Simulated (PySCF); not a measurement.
SbH₂F, SMILES [SbH2][F]. Coordinates come from a PBE0-D3(BJ)/def2-TZVP optimisation. The def2 effective core potentials stand for the cores of Sb; spin–orbit coupling is left out.

Method: PBE0-D3(BJ)/def2-TZVP (PySCF 2.14.0).

Harmonic wavenumbers (cm⁻¹): 610, 644, 676, 846, 1945, 1951. Rotational constants (GHz): 86.41, 7.925, 7.910; symmetry number 1.

Task: Work out the zero-point energy and the ideal-gas rigid-rotor harmonic-oscillator thermochemistry at 298.15 K and 1 atm.

Result: ZPE = ½ Σ hcν = ½ × 6671 cm⁻¹ = 9.54 kcal/mol. H − E(el) = 12.21 kcal/mol. Entropy in cal/(mol K): translation 40.78, rotation 21.61, vibration 1.32, total 63.72. G − E(el) = -6.79 kcal/mol. Cp = 11.38 cal/(mol K).
